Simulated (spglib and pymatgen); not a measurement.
# Ba₂Cu₃BrClO₄: one structure

A powder of Ba$_{2}$Cu$_{3}$BrClO$_{4}$ is tetragonal.

Simulated powder pattern, Mo Kα, λ = 0.71073 Å (kinematic, ideal powder, no thermal factors, no anomalous dispersion; the 18 strongest lines at most, above 1 %, up to 2θ = 45°):

```csv
2θ (°),I/Imax (%)
5.50,23
7.82,30
11.05,94
14.68,75
15.15,100
15.63,19
18.41,50
20.81,45
21.50,15
22.14,17
25.84,44
26.67,26
27.92,16
29.60,15
30.57,25
33.19,15
37.27,12
40.26,14
```

What lattice and cell parameters give these lines?

Centring I, a = 5.5648 Å, b = 5.5648 Å, c = 14.8035 Å, α = 90.00°, β = 90.00°, γ = 90.00°. Lines: 5.50° (002), 7.82° (101), 11.05° (103), 14.68° (200), 15.15° (114), 15.63° (105), 18.41° (213), 20.81° (220), 21.50° (215), 22.14° (008), 25.84° (314), 26.67° (208), 27.92° (323), 29.60° (400), 30.57° (228), 33.19° (420), 37.27° (408), 40.26° (428). The structure behind the pattern has space group I-4m2 (No. 119); the lines alone need not fix it.

Structure: Materials Project mp-1228431, relaxed with DFT. Analysis: spglib and pymatgen, 0.01 Å.
